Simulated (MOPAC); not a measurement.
Job for MOPAC: PM7 on C2H2 (SMILES [C]=C), a point of a bond scan (R = 1.196 Å).

```
PM7 1SCF PRECISE CHARGE=0 THREADS=1
C2H2

C     -0.43460283 1     0.06538918 1     0.17880893 1
C      0.74775427 1    -0.11250512 1    -0.30764904 1
H     -0.61822725 1     0.86556690 1     1.04868992 1
H     -1.27737453 1    -0.51012788 1    -0.19656920 1
```

It printed:

```
*******************************************************************************
 **                                                                           **
 **                              MOPAC v23.2.5                                **
 **                                                                           **
 *******************************************************************************
 ** MOPAC's Digital Object Identifier: https://doi.org/10.5281/zenodo.6511958 **
 **                                                                           **
 ** Please cite the open-source release paper for use of this MOPAC version:  **
 ** J. E. Moussa and J. J. P. Stewart (2026)                                  **
 ** MOPAC: An open-source semiempirical molecular orbital program             **
 ** J. Open Source Softw., 11(119), 8025, https://doi.org/10.21105/joss.08025 **
 *******************************************************************************

                              PM7 CALCULATION RESULTS

 *******************************************************************************
 *  PM7        - The PM7 Hamiltonian to be used
 *
 *
 *
 *                 CHARGE ON SYSTEM = 0
 *
 *
 *
 *  PRECISE    - TIGHTER CRITERIA TO BE USED
 *  1SCF       - DO 1 SCF AND THEN STOP
 *  THREADS=1  - MULTI-THREADING NOT USED
 *  T=         - A TIME OF 172800.0 SECONDS REQUESTED
 *  DUMP=N     - RESTART FILE WRITTEN EVERY 7200.0 SECONDS REQUESTED
 *******************************************************************************
PM7 1SCF PRECISE CHARGE=0 THREADS=1
 C2H2

   ATOM   CHEMICAL          X               Y               Z
  NUMBER   SYMBOL      (ANGSTROMS)     (ANGSTROMS)     (ANGSTROMS)

     1       C         -0.43460283  *   0.06538918  *   0.17880893  *
     2       C          0.74775427  *  -0.11250512  *  -0.30764904  *
     3       H         -0.61822725  *   0.86556690  *   1.04868992  *
     4       H         -1.27737453  *  -0.51012788  *  -0.19656920  *



          CARTESIAN COORDINATES

    NO.       ATOM           X           Y           Z

     1         C         -0.4346      0.0654      0.1788
     2         C          0.7478     -0.1125     -0.3076
     3         H         -0.6182      0.8656      1.0487
     4         H         -1.2774     -0.5101     -0.1966

 General Reference for PM7:
 "Optimization of Parameters for Semiempirical Methods VI: More Modifications to the
 NDDO Approximations and Re-optimization of Parameters", J. J. P. Stewart, J. Mol. Mod., 1:32, 19 (2013)
 https://link.springer.com/article/10.1007/s00894-012-1667-x

           Empirical Formula: C2 H2  =     4 atoms



      MOLECULAR POINT GROUP   :   C2v


      RHF CALCULATION, NO. OF DOUBLY OCCUPIED LEVELS = 5


 -------------------------------------------------------------------------------
 PM7 1SCF PRECISE CHARGE=0 THREADS=1
 C2H2



     1SCF WAS SPECIFIED, SO BFGS WAS NOT USED
     SCF FIELD WAS ACHIEVED


                              PM7 CALCULATION
                                                       MOPAC v23.2.5 Linux




          FINAL HEAT OF FORMATION =        101.83432 KCAL/MOL =     426.07479 KJ/MOL


          COSMO AREA              =         69.27 SQUARE ANGSTROMS
          COSMO VOLUME            =         51.45 CUBIC ANGSTROMS

          IONIZATION POTENTIAL    =         10.658378 EV
          HOMO LUMO ENERGIES (EV) =        -10.658  0.588
          NO. OF FILLED LEVELS    =          5
          MOLECULAR WEIGHT        =         26.0378         POINT GROUP:  C2v

          MOLECULAR DIMENSIONS (Angstroms)

            Atom       Atom       Distance
            H     3    C     2     2.15921
            H     4    C     2     1.70316
            C     2    C     1     0.00000


          SCF CALCULATIONS        =          1





   ATOM   CHEMICAL          X               Y               Z
  NUMBER   SYMBOL      (ANGSTROMS)     (ANGSTROMS)     (ANGSTROMS)

     1       C         -0.43460283  *   0.06538918  *   0.17880893  *
     2       C          0.74775427  *  -0.11250512  *  -0.30764904  *
     3       H         -0.61822725  *   0.86556690  *   1.04868992  *
     4       H         -1.27737453  *  -0.51012788  *  -0.19656920  *

                             CARTESIAN COORDINATES

   1    C       -0.434602830     0.065389180     0.178808930
   2    C        0.747754270    -0.112505120    -0.307649040
   3    H       -0.618227250     0.865566900     1.048689920
   4    H       -1.277374530    -0.510127880    -0.196569200


           Empirical Formula: C2 H2  =     4 atoms



      MOLECULAR POINT GROUP   :   C2v


                  EIGENVALUES
 -25.62288 -17.38845 -14.77913 -11.03729 -10.65838   0.58834   1.83109   5.17435
   5.90970   6.85406


              NET ATOMIC CHARGES AND DIPOLE CONTRIBUTIONS

  ATOM NO.   TYPE          CHARGE      No. of ELECS.   s-Pop       p-Pop
    1          C          -0.804233        4.8042     1.11815     3.68608
    2          C           0.355216        3.6448     1.71951     1.92528
    3          H           0.235669        0.7643     0.76433
    4          H           0.213347        0.7867     0.78665
 DIPOLE           X         Y         Z       TOTAL
 POINT-CHG.     0.946     0.012    -0.230     0.973
 HYBRID        -1.725     0.231     0.681     1.869
 SUM           -0.779     0.244     0.451     0.932


          ATOMIC ORBITAL ELECTRON POPULATIONS

     Atom    s        px        py        pz
    1  C   1.11815   1.17449   1.25760   1.25400
    2  C   1.71951   0.99612   0.40897   0.52018
    3  H   0.76433
    4  H   0.78665

 **********************
 *                    *
 * JOB ENDED NORMALLY *
 *                    *
 **********************




 == MOPAC DONE ==
```

The run finished.

Cost: roughly 0.03 core-seconds.
